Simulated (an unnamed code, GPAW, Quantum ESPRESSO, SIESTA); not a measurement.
**One structure in several programs: TiZn₃ (P1, 4 atoms in the cell)**

Self-consistent single point.

```yaml
crystal:
  lattice:
    - [3.88083, 0.00000, 0.00000]
    - [0.00000, 3.88083, 0.00000]
    - [0.00000, 0.00000, 3.88083]
  atoms:
    - { symbol: Ti, position: [0.99541, 0.00971, 0.00099] }
    - { symbol: Zn, position: [0.00248, 0.49822, 0.49547] }
    - { symbol: Zn, position: [0.51331, 0.00467, 0.50072] }
    - { symbol: Zn, position: [0.48880, 0.48740, 0.00281] }
```

Shared settings, as the unnamed code writes them: kpoints.mp_grid.grid = 4 4 4; scf.occupations.method = fermi_dirac; scf.occupations.width = 0.136 eV. Potentials and cutoffs stand in the table.

| code | model | pressure (GPa) | largest force (eV/Å) | cutoff |
|---|---|---|---|---|
| Quantum ESPRESSO | PBEsol, GBRV 1.5 ultrasoft (PBESOL) pseudopotentials | -1.77 | 0.540 | 50 Ry |
| GPAW | PBEsol, GPAW PAW datasets PBEsol (made by gpaw-setup) | -1.20 | 0.546 | 850 eV |
| unnamed code | PBEsol, default PAW files made with PBE | -1.36 | 0.539 | default |
| SIESTA | GGA PBEsol, numerical atomic orbitals TZP, PseudoDojo PBEsol standard norm-conserving potentials (rewritten from UPF to PSML) | -4.45 | 0.622 | grid 400 Ry |

Size of the force on each atom (eV/Å): Sizes of forces hide their directions.

| code | Ti1 | Zn2 | Zn3 | Zn4 |
|---|---|---|---|---|
| Quantum ESPRESSO | 0.540 | 0.249 | 0.300 | 0.425 |
| GPAW | 0.546 | 0.251 | 0.303 | 0.429 |
| unnamed code | 0.539 | 0.247 | 0.299 | 0.423 |
| SIESTA | 0.576 | 0.319 | 0.499 | 0.622 |

On the unnamed code's run: spin polarisation is off.

The spread over the programs that give each value: pressure within 3.25 GPa; largest force within 0.083 eV/Å.

SIESTA uses small atom-centred bases, whose incompleteness enters pressures, forces and empty levels differently from a plane-wave cutoff. The unnamed code's pressure is given at a fixed set of plane waves, as the other plane-wave codes print theirs; with its correction for the finite basis it is -1.28 GPa. In the pressure, SIESTA (by 3.10) lies more than 1 GPa from the median of the plane-wave programs. In the force vectors, SIESTA (by 0.217) lies more than 0.08 eV/Å from the median of the plane-wave programs.

On the base mesh (5 5 5) the same programs gave: the unnamed code pressure -1.65 GPa; Quantum ESPRESSO pressure -2.04 GPa; GPAW pressure -1.48 GPa; SIESTA pressure -4.76 GPa.

The starting cell comes from a database of computed structures (which also holds hypothetical and non-ambient phases and stackings), without a prior relaxation at this level. Its atoms were displaced at random from the sites of space group no. 221.

Left out of this page: CP2K (unsound by tests on forces, stress, charge or solver warnings); Elk (not drawn, or without a comparable value).

Keys are those of the unnamed code.
